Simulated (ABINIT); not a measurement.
Input and output of a self-consistent single point for WSi2 (I4mm, 3 atoms in the cell) (ABINIT).

Method: PBE, norm-conserving pseudopotentials (PseudoDojo nc-sr-05 PBE standard) (plane waves; ABINIT).

```
WSi2
1.0
   -1.60018     1.60018     3.90326
    1.60018    -1.60018     3.90326
    1.60018     1.60018    -3.90326
Si W
2 1
Direct
  0.67141   0.67141   0.00000
  0.33500   0.33500   0.00000
  0.00000   0.00000   0.00000
```

Reference input (self-consistent single point, DFT, PBE, plane waves, norm-conserving pseudopotentials (PseudoDojo nc-sr-05 PBE standard)): pseudos = [Si.upf, W.upf]; ecut = 1007 eV; occopt = 7; tsmear = 0.1 eV; ngkpt = 7 7 7; nshiftk = 1; shiftk = 0 0 0; potentials = PseudoDojo nc-sr-05 PBE standard; nband = 16; kptopt = 1; nstep = 100; toldfe = 1e-09 Ha. This run's input differs from it in these lines:

```diff
@@ -21,3 +21,3 @@
 kptopt 1
-ngkpt 7 7 7
+ngkpt 6 6 6
 nshiftk 1
```

The program printed (abridged):

```
--- !BeginCycle
solver: {iscf: 7, nstep: 100, nline: 4, wfoptalg: 0, }
tolerances: {toldfe: 1.00E-09, }
...

     iter   Etot(hartree)      deltaE(h)  residm     vres2
 ETOT  1  -84.312932006189    -8.431E+01 9.540E-02 3.602E+01
 ETOT  2  -84.345782902584    -3.285E-02 2.449E-02 7.432E+01
 ETOT  3  -84.351697195020    -5.914E-03 1.003E-02 1.769E-01
 ETOT  4  -84.351711398114    -1.420E-05 5.411E-03 1.400E-02
 ETOT  5  -84.351712205291    -8.072E-07 2.490E-03 1.361E-03
 ETOT  6  -84.351712312290    -1.070E-07 2.001E-02 8.289E-06
 ETOT  7  -84.351712312983    -6.925E-10 1.217E-02 3.735E-07
 ETOT  8  -84.351712313015    -3.192E-11 2.292E-03 3.877E-09
 At SCF step    8, etot is converged :
  for the second time, diff in etot=  3.192E-11 < toldfe=  1.000E-09

 Cartesian components of stress tensor (hartree/bohr^3)
  sigma(1 1)= -1.87312512E-04  sigma(3 2)=  0.00000000E+00
  sigma(2 2)= -1.87312512E-04  sigma(3 1)=  0.00000000E+00
  sigma(3 3)= -1.95921629E-04  sigma(2 1)=  0.00000000E+00

 ----iterations are completed or convergence reached----

 reduced coordinates (array xred) for    3 atoms
       0.671405000000      0.671405000000      0.000000000000
       0.335000000000      0.335000000000      0.000000000000
       0.000000000000      0.000000000000      0.000000000000
 cartesian forces (eV/Angstrom) at end:
    1      0.00000000000000     0.00000000000000    -0.59155433883085
    2      0.00000000000000     0.00000000000000     0.18728579395259
   [... lines left out ...]
 Fermi (or HOMO) energy (hartree) =   0.50920   Average Vxc (hartree)=  -0.46430
   [... lines left out ...]
total_energy        : -8.43517123130146E+01
total_energy_eV     : -2.29532682299773E+03
band_energy         : -5.29737918724476E+00
...

-Cartesian components of stress tensor (GPa)         [Pressure=  5.5954E+00 GPa]
- sigma(1 1)= -5.51092343E+00  sigma(3 2)=  0.00000000E+00
- sigma(2 2)= -5.51092343E+00  sigma(3 1)=  0.00000000E+00
- sigma(3 3)= -5.76421238E+00  sigma(2 1)=  0.00000000E+00

 Calculation completed.
```

The run converged in 8 iterations. Against the reference run the free energy drops by 1.9 meV/atom, the pressure goes from 5.70 to 5.60 GPa and the largest force goes from 0.618 to 0.592 eV/Å.

The starting cell has typed, rounded lattice constants, without a prior relaxation at this level. Its lattice was rescaled by up to half a per cent. One atom was moved a little off its site on purpose. Spin polarisation is off. With a pressure of about 6 GPa the cell is away from its equilibrium volume at this level.

Cost on one core of a shared machine: roughly 70 s.
